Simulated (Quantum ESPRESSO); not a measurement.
## K3LuF6: field gradients at the nuclei

```xyz
10
Lattice="0.0000 4.6493 4.6493 4.6493 0.0000 4.6493 4.6493 4.6493 0.0000" Properties=species:S:1:pos:R:3 pbc="T T T"
K      2.3246     2.3246     2.3246
K      6.9739     6.9739     6.9739
K      4.6493     4.6493     4.6493
Lu     0.0000     0.0000     0.0000
F      2.1137     4.6493     4.6493
F      7.1848     4.6493     4.6493
F      4.6493     2.1137     4.6493
F      4.6493     7.1848     4.6493
F      4.6493     4.6493     2.1137
F      4.6493     4.6493     7.1848
```
The geometry is a computed Materials Project entry, not a measured one. It is K3LuF6 in Fm-3m; whether this form has been observed was not checked. Stability against distortions was not tested. Forces on the atoms reach 1.02 eV/Å at this level. The run has no spin polarisation.

Principal values are ordered |Vxx| ≤ |Vyy| ≤ |Vzz|, η = (Vxx − Vyy)/Vzz, and C_Q = eQVzz/h is given by its size. Cores are frozen. Against all-electron runs on small test molecules, this scheme's |Vzz| missed by −6 to +4 % (−29 % in KF) on F.

Quadrupole moments taken as inputs (sizes, barn, from the tables of PySCF and pymatgen): ³⁹K 0.0585, ¹⁷⁵Lu 3.49.

Q: What do the calculations give at each independent site (field gradients by PBE PAW (JTH datasets; density from pw.x of a modified build of Quantum ESPRESSO, gradients reconstructed from it by a script), 22.5 Ha, k-mesh 4×4×4 through Γ)?

A: 
```csv
site,site symmetry,Vzz (10²¹ V/m²),η_Q,∣C_Q∣ (MHz)
"K1 (atoms 1, 2)",-43m,0,–,0 (³⁹K)
K2 (atom 3),m-3m,0,–,0 (³⁹K)
Lu (atom 4),m-3m,0,–,0 (¹⁷⁵Lu)
"F (atoms 5, 6, 7, 8, 9, 10)",4mm,0.20,0.00,–
```
